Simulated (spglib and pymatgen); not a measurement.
**Sm(MnAl2)4 structure problem**

The cell below is in an arbitrary setting: basis, origin, orientation and order of atoms are not standard.

```cif
data_Al8Mn4Sm
_chemical_formula_sum 'Al8 Mn4 Sm1'
_space_group_name_H-M_alt 'P 1'
_space_group_IT_number 1
_cell_length_a 10.12643
_cell_length_b 4.95210
_cell_length_c 6.71874
_cell_angle_alpha 68.375
_cell_angle_beta 138.903
_cell_angle_gamma 119.277
loop_
_space_group_symop_operation_xyz
  'x, y, z'
loop_
_atom_site_label
_atom_site_type_symbol
_atom_site_fract_x
_atom_site_fract_y
_atom_site_fract_z
_atom_site_occupancy
Al1 Al 0.87477 0.67512 0.74656 1
Al2 Al 0.43441 0.67512 0.86584 1
Al3 Al 0.43441 0.45494 0.30620 1
Al4 Al 0.31182 0.17512 0.62066 1
Al5 Al 0.99736 0.17512 0.99174 1
Al6 Al 0.87477 0.89530 0.30620 1
Al7 Al 0.99736 0.51789 0.30620 1
Al8 Al 0.31182 0.83235 0.30620 1
Mn1 Mn 0.65459 0.17512 0.80620 1
Mn2 Mn 0.65459 0.67512 0.80620 1
Mn3 Mn 0.15459 0.17512 0.80620 1
Mn4 Mn 0.15459 0.67512 0.80620 1
Sm1 Sm 0.65459 0.17512 0.30620 1
```

Problem. Find the space group, the conventional cell and the occupied Wyckoff positions.

Solution. Tetragonal, point group 4/mmm, Pearson symbol tI26; the primitive cell holds 13 atoms. Sites, in one of the equivalent choices of origin:

Space group I4/mmm (No. 139); a = b = 8.8330 Å, c = 4.9521 Å, α = β = γ = 90.00°

```csv
atom,site,symmetry,x,y,z
Sm,2a,4/mmm,0.0000,0.0000,0.0000
Mn,8f,..2/m,0.2500,0.2500,0.2500
Al,8j,m2m.,0.0000,0.2202,0.5000
Al,8i,m2m.,0.0000,0.3428,0.0000
```

Coordinates from mp-972569 of the Materials Project (computed, not measured). By spglib and pymatgen, symprec 0.01 Å.
